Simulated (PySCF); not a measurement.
A structure optimised at PBE0-D3(BJ)/def2-SVP, used in a PySCF frequency run:

```xyz
8

O      0.9178     1.2441     1.3891
Si     0.0000     0.0000     0.8507
O     -1.5363     0.1728     1.3891
O      0.6185    -1.4169     1.3891
Br     0.0000     0.0000    -1.3848
H      1.8250     1.2926     1.0739
H     -2.0319     0.9342     1.0739
H      0.2069    -2.2268     1.0739
```
Charge 0, spin multiplicity 1.

Problem. Write its SMILES, formula and point group.

Solution. O[Si](O)(O)Br, BrH3O3Si, C3

Problem. What are its rotational constants (standard atomic weights)?

Solution. 3.8924, 1.5186, 1.5186 GHz
